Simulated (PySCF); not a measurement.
Gas-phase reaction: 2 H3SiN(CH3)2 ⇌ 2 CH3NH2 + 2 SiH3 + C2H2 (acetylene)

Computed with PySCF (xtb for GFN2) and rigid-rotor harmonic-oscillator thermochemistry at 1 bar. † marks an energy on the PBE0/def2-TZVP geometry and frequencies; other levels use their own. MP2 and CCSD(T) freeze the core. Open shells (unrestricted): SiH3 (multiplicity 2); the rest are closed-shell singlets. GFN2 has no spin-polarisation term. MP2 isn't extrapolated to the basis-set limit; its ΔH°(298 K) is 630.7 kJ in def2-SVP and 635.2 kJ in def2-TZVPP. CCSD(T) isn't extrapolated to the basis-set limit. The harmonic model lacks anharmonicity and excited electronic states, which grow with temperature; levels with a mode under 35 cm⁻¹ are left out. Internal rotation in H3SiN(CH3)2, CH3NH2 is treated as a harmonic vibration of one conformer, which makes the entropy rough.

ΔH° and ΔS° at 298 K: BLYP/def2-TZVP† 540 kJ, 460 J/K; CCSD(T)/def2-SVP† 617 kJ, 460 J/K; GFN2-xTB 815 kJ, 464 J/K; HF/def2-TZVP† 513 kJ, 460 J/K; MP2/def2-TZVPP† 635 kJ, 460 J/K.

Problem. With the heat capacities included, give log10 K (1 bar) at 500, 1200, 1400, 1600, 1800 K from BLYP/def2-TZVP†, CCSD(T)/def2-SVP†, GFN2-xTB, HF/def2-TZVP†, MP2/def2-TZVPP†.

Solution. 
```
T (K)  BLYP/def2-TZVP†  CCSD(T)/def2-SVP†  GFN2-xTB  HF/def2-TZVP†  MP2/def2-TZVPP†
-----  ---------------  -----------------  --------  -------------  ---------------
500              -32.4              -40.4     -60.9          -29.6            -42.3
1200               0.3               -3.1     -11.5            1.4             -3.9
1400               3.5                0.6      -6.6            4.5             -0.1
1600               5.8                3.4      -3.0            6.7              2.7
1800               7.6                5.4      -0.2            8.4              4.9
```
